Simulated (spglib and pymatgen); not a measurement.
Space group P2₁/m (No. 11); a = 5.705 Å, b = 10.927 Å, c = 9.391 Å, α = γ = 90.00°, β = 105.29°

| atom | site | symmetry | x | y | z |
|---|---|---|---|---|---|
| Cs | 4f | 1 | 0.1759 | 0.0157 | 0.7527 |
| As | 2e | m | 0.4944 | 0.2500 | 0.4774 |
| As | 2e | m | 0.2749 | 0.2500 | 0.1136 |
| O | 2e | m | 0.5073 | 0.2500 | 0.2864 |
| F | 4f | 1 | 0.2683 | 0.1332 | 0.4514 |
| F | 4f | 1 | 0.2672 | 0.0849 | 0.1064 |
| F | 4f | 1 | 0.7271 | 0.1357 | 0.5166 |
| F | 2e | m | 0.0213 | 0.2500 | 0.1897 |
| F | 2e | m | 0.5119 | 0.2500 | 0.0232 |
| F | 2e | m | 0.0647 | 0.2500 | 0.9337 |
| F | 2e | m | 0.5011 | 0.2500 | 0.6691 |

Question: List all atoms of the conventional cell.

Answer: 30 atoms, in fractional coordinates:

```tsv
atom	x	y	z
Cs	0.1759	0.0157	0.7527
Cs	0.1759	0.4843	0.7527
Cs	0.8241	0.5157	0.2473
Cs	0.8241	0.9843	0.2473
As	0.4944	0.2500	0.4774
As	0.5056	0.7500	0.5226
As	0.2749	0.2500	0.1136
As	0.7251	0.7500	0.8864
O	0.4927	0.7500	0.7136
O	0.5073	0.2500	0.2864
F	0.2683	0.1332	0.4514
F	0.2683	0.3668	0.4514
F	0.7317	0.6332	0.5486
F	0.7317	0.8668	0.5486
F	0.2672	0.0849	0.1064
F	0.2672	0.4151	0.1064
F	0.7328	0.5849	0.8936
F	0.7328	0.9151	0.8936
F	0.2729	0.6357	0.4834
F	0.2729	0.8643	0.4834
F	0.7271	0.1357	0.5166
F	0.7271	0.3643	0.5166
F	0.0213	0.2500	0.1897
F	0.9787	0.7500	0.8103
F	0.4881	0.7500	0.9768
F	0.5119	0.2500	0.0232
F	0.0647	0.2500	0.9337
F	0.9353	0.7500	0.0663
F	0.4989	0.7500	0.3309
F	0.5011	0.2500	0.6691
```

Coordinates from mp-557115 of the Materials Project (computed, not measured). By spglib and pymatgen, symprec 0.01 Å.
